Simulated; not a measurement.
Dissociation curve of H2S, SMILES S. The S1–H3 bond (S1 also carries H; H3 carries nothing else) is varied alone, starting from the PBE0/def2-TZVP optimised geometry.

Computed with: RHF/cc-pVDZ; RMP2 = MP2 on RHF/cc-pVDZ, frozen core; UHF/cc-pVDZ; UCCSD = CCSD on UHF/cc-pVDZ, frozen core; UCCSD(T) = CCSD(T) on UHF/cc-pVDZ, frozen core; CASSCF(8,6)/cc-pVDZ; MRCISD+Q = FIC MRCISD+Q on CASSCF(8,6)/cc-pVDZ, frozen core run with an electronic-structure code; NEVPT2 = SC NEVPT2 on CASSCF(8,6)/cc-pVDZ, frozen core; NEVPT4(SD) = FIC NEVPT4(SD) on CASSCF(8,6)/cc-pVDZ, frozen core; RKS-CAM-B3LYP = restricted CAM-B3LYP/cc-pVDZ run with an electronic-structure code; UKS-CAM-B3LYP = unrestricted CAM-B3LYP/cc-pVDZ; RKS-B3LYP = restricted B3LYP/cc-pVDZ; UKS-B3LYP = unrestricted B3LYP/cc-pVDZ; RKS-PBE = restricted PBE/cc-pVDZ; UKS-PBE = unnamed code with unrestricted PBE/cc-pVDZ; FCI = full CI/cc-pVDZ, frozen core run with an electronic-structure code.

All curves are set to zero at 1.34 Å and compared with full CI in the same basis at 1.34, 1.37, 1.43, 1.47, 1.53, 1.65, 1.82, 2.02, 2.21, 2.41, 2.69, 2.94, 3.27, 3.61, 4.05, 4.69 Å.

Question: Which method stays most parallel to full CI over these points, and which least?

Answer: MRCISD+Q has the smallest spread and RHF the largest. In order (kcal/mol): MRCISD+Q 0.31, NEVPT4(SD) 0.37, NEVPT2 1.07, UCCSD(T) 3.59, UKS-B3LYP 5.37, UCCSD 5.73, UKS-PBE 6.59, UKS-CAM-B3LYP 6.65, CASSCF(8,6) 9.07, UHF 28.62, RMP2 31.67, RKS-PBE 41.15, RKS-B3LYP 51.36, RKS-CAM-B3LYP 72.36, RHF 104.64.

Errors against full CI at some of the points (kcal/mol):

```json
[
 {"method": "MRCISD+Q", "1.65 Å": "0.0", "2.02 Å": "-0.1", "2.69 Å": "-0.2", "3.27 Å": "-0.3", "4.69 Å": "-0.3"},
 {"method": "NEVPT4(SD)", "1.65 Å": "-0.1", "2.02 Å": "-0.2", "2.69 Å": "-0.3", "3.27 Å": "-0.3", "4.69 Å": "-0.4"},
 {"method": "NEVPT2", "1.65 Å": "-0.5", "2.02 Å": "-0.9", "2.69 Å": "-1.0", "3.27 Å": "-1.0", "4.69 Å": "-1.1"},
 {"method": "UCCSD(T)", "1.65 Å": "0.1", "2.02 Å": "1.0", "2.69 Å": "3.5", "3.27 Å": "1.0", "4.69 Å": "-0.1"},
 {"method": "UKS-B3LYP", "1.65 Å": "-0.8", "2.02 Å": "0.9", "2.69 Å": "4.0", "3.27 Å": "3.0", "4.69 Å": "3.0"},
 {"method": "UCCSD", "1.65 Å": "0.5", "2.02 Å": "2.7", "2.69 Å": "3.7", "3.27 Å": "0.4", "4.69 Å": "-0.8"},
 {"method": "UKS-PBE", "1.65 Å": "-2.1", "2.02 Å": "-1.8", "2.69 Å": "4.0", "3.27 Å": "3.5", "4.69 Å": "3.6"},
 {"method": "UKS-CAM-B3LYP", "1.65 Å": "0.3", "2.02 Å": "4.2", "2.69 Å": "4.9", "3.27 Å": "3.2", "4.69 Å": "3.0"},
 {"method": "CASSCF(8,6)", "1.65 Å": "-2.5", "2.02 Å": "-5.5", "2.69 Å": "-8.3", "3.27 Å": "-8.9", "4.69 Å": "-9.1"},
 {"method": "UHF", "1.65 Å": "3.6", "2.02 Å": "4.4", "2.69 Å": "-15.0", "3.27 Å": "-20.5", "4.69 Å": "-21.9"},
 {"method": "RMP2", "1.65 Å": "1.9", "2.02 Å": "6.8", "2.69 Å": "22.4", "3.27 Å": "31.7", "4.69 Å": "10.1"},
 {"method": "RKS-PBE", "1.65 Å": "-2.1", "2.02 Å": "-1.8", "2.69 Å": "10.5", "3.27 Å": "24.0", "4.69 Å": "38.6"},
 {"method": "RKS-B3LYP", "1.65 Å": "-0.8", "2.02 Å": "0.9", "2.69 Å": "15.9", "3.27 Å": "31.8", "4.69 Å": "50.5"},
 {"method": "RKS-CAM-B3LYP", "1.65 Å": "0.3", "2.02 Å": "4.2", "2.69 Å": "24.4", "3.27 Å": "44.9", "4.69 Å": "72.4"},
 {"method": "RHF", "1.65 Å": "3.6", "2.02 Å": "12.2", "2.69 Å": "40.4", "3.27 Å": "67.2", "4.69 Å": "104.6"}
]
```

The restricted form behind RHF, RMP2, RKS-CAM-B3LYP, RKS-B3LYP, RKS-PBE keeps the bonding electrons paired and can't separate into open-shell fragments. The unrestricted determinant behind UHF, UCCSD, UCCSD(T) is spin-contaminated at 1.82 to 4.69 Å (<S²> up to 1.0, against 0.00 for a pure singlet). The unrestricted determinant behind UKS-CAM-B3LYP, UKS-B3LYP is spin-contaminated at 2.21 to 4.69 Å (<S²> up to 1.0, against 0.00 for a pure singlet). The unrestricted determinant behind UKS-PBE is spin-contaminated at 2.41 to 4.69 Å (<S²> up to 1.0, against 0.00 for a pure singlet).
